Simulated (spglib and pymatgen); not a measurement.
**V$_{2}$N in P-31m**

Space group P-31m (No. 162); a = b = 4.8872 Å, c = 4.5263 Å, α = β = 90.00°, γ = 120.00°

```csv
atom,site,symmetry,x,y,z
V,6k,..m,0.3378,0.3378,0.7554
N,1a,-3.m,0.0000,0.0000,0.0000
N,2d,3.2,0.3333,0.6667,0.5000
```

Question: Generate every atomic position in the conventional cell.

Answer: 9 atoms, in fractional coordinates:

```csv
atom,x,y,z
V,0.0000,0.3378,0.2446
V,0.0000,0.6622,0.7554
V,0.3378,0.0000,0.2446
V,0.3378,0.3378,0.7554
V,0.6622,0.0000,0.7554
V,0.6622,0.6622,0.2446
N,0.0000,0.0000,0.0000
N,0.3333,0.6667,0.5000
N,0.6667,0.3333,0.5000
```

Coordinates from mp-33090 of the Materials Project (computed, not measured). Analysis: spglib and pymatgen, 0.01 Å.
